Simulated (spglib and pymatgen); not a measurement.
Simulated powder pattern, Cu Kα1, λ = 1.54056 Å (kinematic, ideal powder, no thermal factors, no anomalous dispersion; the 14 strongest lines at most, above 1 %, up to 2θ = 90°):

```
2θ (°)  I/Imax (%)
------  ----------
23.17           62
29.50           82
31.08           80
31.29           72
31.34           79
36.20          100
36.29           99
37.61           25
37.66           58
37.74           30
42.18           49
42.25           66
57.78           35
61.23           32
```

Q: Which structure gives this pattern?
A) ZnSe, F-43m (No. 216), a = b = c = 5.6649 Å, α = β = γ = 90.00°
B) La2O3, P-3m1 (No. 164), a = b = 3.9308 Å, c = 6.1120 Å, α = β = 90.00°, γ = 120.00°
C) MgSe, Fm-3m (No. 225), a = b = c = 5.4675 Å, α = β = γ = 90.00°
D) LaSe2, P2₁/c (No. 14), a = 8.6244 Å, b = 4.2814 Å, c = 8.5492 Å, α = γ = 90.00°, β = 90.20°

A: D, LaSe2, P2₁/c (No. 14), a = 8.6244 Å, b = 4.2814 Å, c = 8.5492 Å, α = γ = 90.00°, β = 90.20°

Other candidates: MgSe, DFT-relaxed, Materials Project mp-10760; La2O3, DFT-relaxed, Materials Project mp-1968; ZnSe, DFT-relaxed, Materials Project mp-1190.

The structure is the DFT-relaxed one (GGA, GGA+U or r2SCAN) of Materials Project entry mp-570668. Analysis: spglib and pymatgen, 0.01 Å.
